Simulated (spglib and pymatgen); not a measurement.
**DyAlGa structure problem**

```cif
data_AlDyGa
_chemical_formula_sum 'Dy1 Al1 Ga1'
_space_group_name_H-M_alt 'P-6m2'
_space_group_IT_number 187
_space_group_name_Hall 'P -6 2'
_cell_length_a 4.41484
_cell_length_b 4.41484
_cell_length_c 3.56871
_cell_angle_alpha 90.000
_cell_angle_beta 90.000
_cell_angle_gamma 120.000
loop_
_atom_site_label
_atom_site_type_symbol
_atom_site_symmetry_multiplicity
_atom_site_Wyckoff_symbol
_atom_site_fract_x
_atom_site_fract_y
_atom_site_fract_z
_atom_site_occupancy
Dy1 Dy 1 a 0.00000 0.00000 0.00000 1
Al1 Al 1 d 0.33333 0.66667 0.50000 1
Ga1 Ga 1 f 0.66667 0.33333 0.50000 1
```

Task: List the strongest reflections for Mo Kα radiation (λ = 0.71073 Å).

Result: Simulated powder pattern, Mo Kα, λ = 0.71073 Å (kinematic, ideal powder, no thermal factors, no anomalous dispersion; the 30 strongest lines at most, above 1 %, up to 2θ = 45°):

| 2θ (°) | I/Imax (%) | hkl |
|---|---|---|
| 10.67 | 37 | (1 0 -1 0) |
| 11.43 | 2.7 | (0001) |
| 15.66 | 100 | (1 0 -1 1) |
| 18.53 | 48 | (1 1 -2 0) |
| 21.43 | 6.7 | (2 0 -2 0) |
| 21.82 | 3.5 | (1 1 -2 1) |
| 22.98 | 8.8 | (0002) |
| 24.35 | 30 | (2 0 -2 1) |
| 25.39 | 8.3 | (1 0 -1 2) |
| 28.47 | 5.9 | (2 1 -3 0) |
| 29.68 | 24 | (1 1 -2 2) |
| 30.77 | 30 | (2 1 -3 1) |
| 31.62 | 4.3 | (2 0 -2 2) |
| 32.38 | 9.2 | (3 0 -3 0) |
| 36.46 | 8.5 | (1 0 -1 3) |
| 36.90 | 5.3 | (2 1 -3 2) |
| 37.56 | 5.6 | (2 2 -4 0) |
| 39.16 | 2.2 | (3 1 -4 0) |
| 40.08 | 8.9 | (3 0 -3 2) |
| 40.93 | 11 | (3 1 -4 1) |
| 41.20 | 5.6 | (2 0 -2 3) |
| 44.49 | 6.1 | (2 2 -4 2) |

Coordinates from mp-1225267 of the Materials Project (computed, not measured). By spglib and pymatgen, symprec 0.01 Å.
